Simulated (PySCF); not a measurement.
Gas-phase reaction: 4 NH2 + 2 H2SiNH + SiHCl3 = 3 SiH2ClNH2 + 3 NH

Method: PySCF energies plus ideal-gas RRHO corrections (1 bar). † marks an energy on the PBE0/def2-TZVP geometry and frequencies. CCSD(T) freezes the core. Open shells (unrestricted): NH2 (multiplicity 2), NH (multiplicity 3); the rest are closed-shell singlets. B3LYP is the form with VWN-RPA correlation. H2SiNH, SiH2ClNH2: computed as isolated molecules; such fragments, hydroxides, amides, oligomers or adducts are transient or little studied in the gas. CCSD(T) isn't extrapolated to the basis-set limit; its ΔH°(298 K) is -269.7 kJ in def2-SVP and -249.7 kJ in def2-TZVPP. The harmonic model lacks anharmonicity and excited electronic states, which grow with temperature; levels with a mode under 35 cm⁻¹ are left out. Internal rotation in SiH2ClNH2 is treated as a harmonic vibration of one conformer, which makes the entropy rough. Warning, large T1 diagnostic: H2SiNH (CCSD(T)/def2-SVP†).

ΔH° and ΔS° at 298 K: B3LYP/def2-TZVP† -211 kJ, -159 J/K; CCSD(T)/def2-SVP† -270 kJ, -159 J/K; CCSD(T)/def2-TZVPP† -250 kJ, -159 J/K.

Problem. With the heat capacities included, give log10 K (1 bar) at 600, 800, 1200, 1600, 1800 K from B3LYP/def2-TZVP†, CCSD(T)/def2-SVP†, CCSD(T)/def2-TZVPP†.

Solution. 
```tsv
T (K)	B3LYP/def2-TZVP†	CCSD(T)/def2-SVP†	CCSD(T)/def2-TZVPP†
600	10.1	15.3	13.5
800	5.7	9.6	8.2
1200	1.4	4.0	3.1
1600	-0.6	1.3	0.7
1800	-1.2	0.5	-0.1
```
